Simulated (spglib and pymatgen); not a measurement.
## NdAlGe: a form to analyse

A powder of NdAlGe is tetragonal.

Simulated powder pattern, Co Kα, λ = 1.79026 Å (kinematic, ideal powder, no thermal factors, no anomalous dispersion; the 18 strongest lines at most, above 1 %, up to 2θ = 90°):

```tsv
2θ (°)	I/Imax (%)
25.24	11
28.28	13
32.34	41
37.42	100
43.49	45
49.60	34
56.88	21
58.08	7.7
60.47	14
68.07	24
72.08	4.6
72.77	11
78.79	17
79.82	3.2
81.89	3.1
84.82	20
85.53	9.6
88.76	6.3
```

Q: Index the lines and give the lattice centring and cell parameters.

A: Centring I, a = 4.2678 Å, b = 4.2678 Å, c = 14.6549 Å, α = 90.00°, β = 90.00°, γ = 90.00°. Lines: 25.24° (101), 28.28° (004), 32.34° (103), 37.42° (112), 43.49° (105), 49.60° (200), 56.88° (107), 58.08° (204), 60.47° (213), 68.07° (215), 72.08° (109), 72.77° (220), 78.79° (217), 79.82° (224), 81.89° (303), 84.82° (312), 85.53° (1 1 10), 88.76° (305). The structure behind the pattern has space group I4₁md (No. 109); the lines alone need not fix it.

Structure: Materials Project mp-1206852, relaxed with DFT. By spglib and pymatgen, symprec 0.01 Å.
